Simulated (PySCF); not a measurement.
Gas-phase reaction: 4 BO = 2 B2O + O2

Energies from PySCF (xtb for GFN2), thermal terms from the rigid-rotor harmonic-oscillator model, ideal gas at 1 bar. 'Table' is the NASA 1993 thermochemical table (part measured, part estimated). After a fit of one offset per element over all species, the range-separated, M06-2X, PBE0/def2-QZVP and CCSD(T)/def2-TZVPP enthalpies, where run, lie to one side of the table for BO (+18 kJ/mol), B2O (+77 kJ/mol): a fault of the table's entry, another state or a shared error of the levels is possible; this was not checked at source. S°(298 K) at PBE0/def2-TZVP differs from the NASA 1993 table for B2O (+19 J/mol/K); whether the harmonic model or the table's entry is off was not settled. † marks an energy on the PBE0/def2-TZVP geometry and frequencies; other levels use their own. CCSD(T) freezes the core. 6-31G* has spherical d functions here. Open shells (unrestricted): BO (multiplicity 2), O2 (multiplicity 3); the rest are closed-shell singlets. GFN2 has no spin-polarisation term. For this reaction the table lies outside the span of B3LYP, CCSD(T), M06-2X, MP2, PBE0, r2SCAN, ωB97M-V, ωB97X-V in their largest bases here; which side is off was not settled. CCSD(T) isn't extrapolated to the basis-set limit; its ΔH°(298 K) is 339.0 kJ in def2-SVP and 284.4 kJ in def2-TZVPP. The harmonic model lacks anharmonicity and excited electronic states, which grow with temperature; levels with a mode under 35 cm⁻¹ are left out. Strong static correlation: B2O. Soft modes under 120 cm⁻¹ make the harmonic entropy rough for B2O. The table's entry may be an old estimate for BO, B2O (not checked at source).

ΔH° and ΔS° at 298 K: table 192 kJ, -153 J/K; CCSD(T)/def2-SVP† 339 kJ, -115 J/K; CCSD(T)/def2-TZVPP† 284 kJ, -115 J/K; GFN2-xTB 743 kJ, -157 J/K; HF/6-31G* 330 kJ, -141 J/K; HF/def2-TZVP† 295 kJ, -115 J/K.

Q: With the heat capacities included, give log10 K at 500, 800, 1400, 1800, 2000 K for each.

A: 
```
T (K)  table  CCSD(T)/def2-SVP†  CCSD(T)/def2-TZVPP†  GFN2-xTB  HF/6-31G*  HF/def2-TZVP†
-----  -----  -----------------  -------------------  --------  ---------  -------------
500    -28.2              -41.4                -35.7     -85.8      -41.8          -36.8
800    -20.7              -27.9                -24.4     -56.6      -28.7          -25.1
1400   -15.3              -18.1                -16.1     -35.5      -19.2          -16.5
1800   -13.7              -15.2                -13.6     -29.2      -16.3          -13.9
2000   -13.1              -14.1                -12.7     -27.0      -15.3          -13.0
```
Ten kJ in ΔG° is worth 1.04 decades in K at 500 K and 0.26 at 2000 K. Holding ΔH° and ΔS° at their 298 K values would give -13.0 (table), -14.9 (CCSD(T)/def2-SVP†), -13.4 (CCSD(T)/def2-TZVPP†) at 2000 K.
